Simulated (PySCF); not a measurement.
Gas-phase reaction: 2 TiOCl₂ + 2 H₂O + 4 Cl → 2 TiCl₄.H₂O + O₂

Method: PySCF energies plus ideal-gas RRHO corrections (1 bar). † marks an energy on the PBE0/def2-TZVP geometry and frequencies. MP2 freezes the core. Open shells (unrestricted): Cl (multiplicity 2), O₂ (multiplicity 3); the rest are closed-shell singlets. Spin-orbit splitting is ignored; it lowers the true energy and changes the entropy of Cl. B3LYP is the form with VWN-RPA correlation. Adducts (TiCl₄.H₂O) have no counterpoise correction, and HF, PBE, BLYP, B3LYP and PBE0 lack dispersion. TiCl₄.H₂O: computed as isolated molecules; such fragments, hydroxides, amides, oligomers or adducts are transient or little studied in the gas. MP2 isn't extrapolated to the basis-set limit.

ωB97X-V/def2-TZVP† gives ΔH°(298 K) = -918 kJ.

Q: What do B3LYP/def2-TZVP†, MP2/def2-TZVPP†, LDA/def2-TZVP† give?

A: B3LYP/def2-TZVP†: -861 kJ; MP2/def2-TZVPP†: -803 kJ; LDA/def2-TZVP†: -1220 kJ. For scale, ΔH°(298 K) is -918 kJ at this level, -936 kJ at ωB97M-V/def2-TZVP†, and runs from -1220 to -568 kJ over the 18 levels computed.
